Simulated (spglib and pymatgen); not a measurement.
A powder of Ni(AsO$_{3}$)$_{2}$ is trigonal.

Simulated powder pattern, Cu Kα, λ = 1.54184 Å (kinematic, ideal powder, no thermal factors, no anomalous dispersion; the 18 strongest lines at most, above 1 %, up to 2θ = 90°):

```csv
2θ (°),I/Imax (%)
20.09,23
21.48,2.7
29.58,100
37.67,37
40.83,5.4
43.05,22
48.60,23
56.76,49
63.07,22
67.48,8.2
67.99,17
71.71,3.9
75.88,4.6
79.95,5.7
80.43,4.6
82.45,6.1
87.94,8.7
88.48,2.6
```

Problem. Assign Miller indices and find the cell.

Solution. Centring P, a = 4.776 Å, b = 4.776 Å, c = 4.420 Å, α = 90.00°, β = 90.00°, γ = 120.00°. Lines: 20.09° (0001), 21.48° (1 0 -1 0), 29.58° (1 0 -1 1), 37.67° (1 1 -2 0), 40.83° (0002), 43.05° (1 1 -2 1)+(2 -1 -1 1), 48.60° (2 0 -2 1), 56.76° (1 1 -2 2)+(2 -1 -1 2), 63.07° (2 1 -3 1)+(3 -1 -2 1), 67.48° (1 0 -1 3), 67.99° (3 0 -3 0), 71.71° (3 0 -3 1), 75.88° (2 -1 -1 3)+(1 1 -2 3), 79.95° (2 0 -2 3), 80.43° (2 2 -4 0), 82.45° (3 0 -3 2), 87.94° (4 -1 -3 1)+(3 1 -4 1), 88.48° (0004). The structure behind the pattern has space group P-31m (No. 162); the lines alone need not fix it.

The structure is the DFT-relaxed one (GGA, GGA+U or r2SCAN) of Materials Project entry mp-19384. (spglib and pymatgen; tolerance 0.01 Å.)
